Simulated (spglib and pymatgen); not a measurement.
Space group Cmcm (No. 63); a = 4.428 Å, b = 27.172 Å, c = 4.431 Å, α = β = γ = 90.00°

```tsv
atom	site	symmetry	x	y	z
La	4c	m2m	0.0000	0.1705	0.2500
Te	4c	m2m	0.0000	0.0735	0.7500
Te	4c	m2m	0.0000	0.5734	0.2500
Te	4c	m2m	0.0000	0.2950	0.2500
```

List all atoms of the conventional cell.

16 atoms, in fractional coordinates:

```
atom       x       y       z
----  ------  ------  ------
La    0.0000  0.1705  0.2500
La    0.0000  0.8295  0.7500
La    0.5000  0.3295  0.7500
La    0.5000  0.6705  0.2500
Te    0.0000  0.0735  0.7500
Te    0.0000  0.9265  0.2500
Te    0.5000  0.4265  0.2500
Te    0.5000  0.5735  0.7500
Te    0.0000  0.4266  0.7500
Te    0.0000  0.5734  0.2500
Te    0.5000  0.0734  0.2500
Te    0.5000  0.9266  0.7500
Te    0.0000  0.2950  0.2500
Te    0.0000  0.7050  0.7500
Te    0.5000  0.2050  0.7500
Te    0.5000  0.7950  0.2500
```

Structure: Materials Project mp-1078612, relaxed with DFT. Analysis: spglib and pymatgen, 0.01 Å.
